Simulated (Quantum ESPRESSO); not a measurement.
# GaN/SiC(110) interfaces: a series in the in-plane cubic lattice constant, part 4 of 10

Aim: how the results for GaN/SiC(110) interfaces change with the in-plane cubic lattice constant.

Quantum ESPRESSO 7.5; plane-wave DFT, LDA, GBRV ultrasoft pseudopotentials.

So far. Step 5 (Variable-cell relaxation, 4.261 Å):  The last row is no step: it is a fresh SCF in the final cell with a new plane-wave basis, -0 meV from the row before.

### Step 6. Ground state, 4.261 Å

m0.bulk.in reads:

```
&control
  prefix = 'm0.bulk'
  outdir = './out'
  pseudo_dir = './pseudo'
  calculation = 'scf'
  tprnfor = .true.
/
&system
  ibrav = 0
  nat = 4
  ntyp = 2
  ecutwfc = 40
  ecutrho = 200
  occupations = 'smearing'
  smearing = 'fd'
  degauss = 0.002
  nbnd = 12
/
&electrons
  conv_thr = 1e-09
  mixing_beta = 0.4
  electron_maxstep = 120
/
ATOMIC_SPECIES
  Si  28.0850  si_lda_v1.uspp.F.UPF
  C   12.0110  c_lda_v1.2.uspp.F.UPF
CELL_PARAMETERS angstrom
  4.26100000000000 0.00000000000000 0.00000000000000
  0.00000000000000 3.01298199500000 0.00000000000000
  0.00000000000000 0.00000000000000 3.08083081000000
ATOMIC_POSITIONS crystal
  Si  -0.001240177400 0.000000000000 0.000000000000
  C   0.251240198700 0.500000000000 0.000000000000
  Si  0.498759798800 0.500000000000 0.500000000000
  C   0.751240179900 0.000000000000 0.500000000000
K_POINTS automatic
  6 8 8 0 0 0
```

On the command line:

```bash
$ OMP_NUM_THREADS=1 mpirun -n 4 pw.x -nk 4 -in m0.bulk.in > m0.bulk.out
```

The log of the run:

```text
[banner, memory and clock lines left out]
Program PWSCF v.7.5 starts
[citation notice left out]

[...]
Message from routine setup:
[...]
bravais-lattice index     =            0
     lattice parameter (alat)  =       8.0521  a.u.
     unit-cell volume          =     266.9147 (a.u.)^3
     number of atoms/cell      =            4
     number of atomic types    =            2
     number of electrons       =        16.00
     number of Kohn-Sham states=           12
     kinetic-energy cutoff     =      40.0000  Ry
     charge density cutoff     =     200.0000  Ry
     scf convergence threshold =      1.0E-09
     mixing beta               =       0.4000
     number of iterations used =            8  plain     mixing
     Exchange-correlation= SLA  PZ   NOGX NOGC
                           (   1   1   0   0   0   0   0)

[...]
PseudoPot. # 1 for Si read from file:
     ./pseudo/si_lda_v1.uspp.F.UPF
     Pseudo is Ultrasoft + core correction, Zval =  4.0
     Generated by new atomic code, or converted to UPF format
     Using radial grid of  899 points,  6 beta functions with:
                l(1) =   0
                l(2) =   0
                l(3) =   1
                l(4) =   1
                l(5) =   2
                l(6) =   2
     Q(r) pseudized with  8 coefficients,  rinner =    0.900   0.900   0.900
                                                       0.900   0.900

     PseudoPot. # 2 for C  read from file:
     ./pseudo/c_lda_v1.2.uspp.F.UPF
     Pseudo is Ultrasoft + core correction, Zval =  4.0
     Generated by new atomic code, or converted to UPF format
     Using radial grid of  721 points,  4 beta functions with:
                l(1) =   0
                l(2) =   0
                l(3) =   1
                l(4) =   1
     Q(r) pseudized with  8 coefficients,  rinner =    1.100   1.100   1.100

     atomic species   valence    mass     pseudopotential
     Si                4.00    28.08500     Si( 1.00)
     C                 4.00    12.01100     C ( 1.00)

      4 Sym. Ops. (no inversion) found

[...]
number of k points=   100  Fermi-Dirac smearing, width (Ry)=  0.0020

     Number of k-points >= 100: set verbosity='high' to print them.

     Dense  grid:    12755 G-vectors     FFT dimensions: (  40,  25,  27)

     Smooth grid:     9089 G-vectors     FFT dimensions: (  36,  24,  24)

     Initial potential from superposition of free atoms

     starting charge      15.9987, renormalised to      16.0000
     Starting wfcs are   16 randomized atomic wfcs

     per-process dynamical memory:    20.7 Mb

     Self-consistent Calculation

     iteration #  1     ecut=    40.00 Ry     beta= 0.40
     Davidson diagonalization with overlap
     ethr =  1.00E-02,  avg # of iterations =  3.5

     total energy              =     -42.24779384 Ry
     estimated scf accuracy    <       0.95300291 Ry

     iteration #  2     ecut=    40.00 Ry     beta= 0.40
[...]
total energy              =     -42.39432499 Ry
     estimated scf accuracy    <       0.03110263 Ry

     iteration #  3     ecut=    40.00 Ry     beta= 0.40
[...]
total energy              =     -42.39688169 Ry
     estimated scf accuracy    <       0.00816529 Ry

     iteration #  4     ecut=    40.00 Ry     beta= 0.40
[...]
total energy              =     -42.39772283 Ry
     estimated scf accuracy    <       0.00081749 Ry

     iteration #  5     ecut=    40.00 Ry     beta= 0.40
[...]
total energy              =     -42.39761503 Ry
     estimated scf accuracy    <       0.00037881 Ry

     iteration #  6     ecut=    40.00 Ry     beta= 0.40
[...]
total energy              =     -42.39770615 Ry
     estimated scf accuracy    <       0.00000241 Ry

     iteration #  7     ecut=    40.00 Ry     beta= 0.40
[...]
total energy              =     -42.39771009 Ry
     estimated scf accuracy    <       0.00000981 Ry

     iteration #  8     ecut=    40.00 Ry     beta= 0.40
[...]
total energy              =     -42.39771153 Ry
     estimated scf accuracy    <       0.00000020 Ry

     iteration #  9     ecut=    40.00 Ry     beta= 0.40
[...]
total energy              =     -42.39771158 Ry
     estimated scf accuracy    <          8.0E-09 Ry

     iteration # 10     ecut=    40.00 Ry     beta= 0.40
[...]
total energy              =     -42.39771158 Ry
     estimated scf accuracy    <          3.7E-09 Ry

     iteration # 11     ecut=    40.00 Ry     beta= 0.40
[...]
End of self-consistent calculation

     Number of k-points >= 100: set verbosity='high' to print the bands.

     the Fermi energy is    10.3889 ev

!    total energy              =     -42.39771158 Ry
     estimated scf accuracy    <          7.2E-11 Ry
     smearing contrib. (-TS)   =      -0.00000000 Ry
     internal energy E=F+TS    =     -42.39771158 Ry

     The total energy is F=E-TS. E is the sum of the following terms:
     one-electron contribution =      11.89219944 Ry
     hartree contribution      =       4.56259299 Ry
     xc contribution           =     -16.35289912 Ry
     ewald contribution        =     -42.49960488 Ry

     convergence has been achieved in  11 iterations

     Forces acting on atoms (cartesian axes, Ry/au):

     atom    1 type  1   force =    -0.00024770    0.00000000    0.00000000
     atom    2 type  2   force =     0.00024622    0.00000000    0.00000000
     atom    3 type  1   force =    -0.00024585    0.00000000    0.00000000
     atom    4 type  2   force =     0.00024732    0.00000000    0.00000000

     Total force =     0.000494     Total SCF correction =     0.000001

[...]
```

Run time: 8.4 s. Hardware: 4 MPI ranks of Intel Xeon at 2.70GHz, shared host; peak memory 0.28 GiB; 32 s of CPU time.

Read from the output:

* free energy: -576.8503 eV
* Fermi energy: 10.39 eV
* valence top, on the run's zero: 9.889 eV
* conduction bottom, on the run's zero: 10.98 eV
* gap by band count: 1.088 eV

### Step 7. Potential by pp.x, 4.261 Å

m0.bulk.pot.in reads:

```
&inputpp
  prefix = 'm0.bulk'
  outdir = './out'
  filplot = 'm0.bulk.pot.dat'
  plot_num = 11
/
```

On the command line:

```bash
$ OMP_NUM_THREADS=1 mpirun -n 4 pp.x -in m0.bulk.pot.in > m0.bulk.pot.out
```

The log of the run:

```text
[banner, memory and clock lines left out]
Program POST-PROC v.7.5 starts

          URL

     ./out/m0.bulk.save/

     IMPORTANT: XC functional enforced from input :
     Exchange-correlation= PZ
                           (   1   1   0   0   0   0   0)
     Any further DFT definition will be discarded
     Please, verify this is what you really want

     Calling punch_plot, plot_num =  11
     Writing data to file  m0.bulk.pot.dat
     Message from routine chdens:
     namelist plot not found or invalid, exiting
```

Elapsed: 1.4 s, on 4 MPI ranks; peak memory 0.09 GiB; 3.9 s of CPU time.

Electrostatic potential energy of an electron; zero at the highest filled level of the SCF mesh. The potential energy, planar mean by z:

z (Å), potential energy, planar mean (eV) and a bar from the least value:
```
     0.00      -13.0 
     0.11      -12.4 ##
     0.23      -10.9 ######
     0.34       -8.7 #############
     0.46       -6.4 ####################
     0.57       -4.6 ##########################
     0.68       -3.4 #############################
     0.80       -3.2 ##############################
     0.91       -3.9 ############################
     1.03       -5.4 #######################
     1.14       -7.6 #################
     1.26       -9.8 ##########
     1.37      -11.7 ####
     1.48      -12.8 
     1.60      -12.8 
     1.71      -11.7 ####
     1.83       -9.8 ##########
     1.94       -7.6 #################
     2.05       -5.4 #######################
     2.17       -3.9 ############################
     2.28       -3.2 ##############################
     2.40       -3.4 #############################
     2.51       -4.6 ##########################
     2.62       -6.4 ####################
     2.74       -8.7 #############
     2.85      -10.9 ######
     2.97      -12.4 ##
```

(Part 4 of 10 ends here.)

[Logs are printed without paths, hosts, clocks, repeated set-up lines and the standing remarks that a program may print on its own settings, such as how far it seeks lower states.]

[Hosts, paths, dates, database ids (printed as entryN), source tags and the programs' standing remarks are cut or masked in the printed files.]

[Maps of the electrostatic potential energy from the unnamed code leave out the sawtooth potential of an applied field or a dipole correction, so their vacuum need not be flat; planar profiles and work functions include it.]
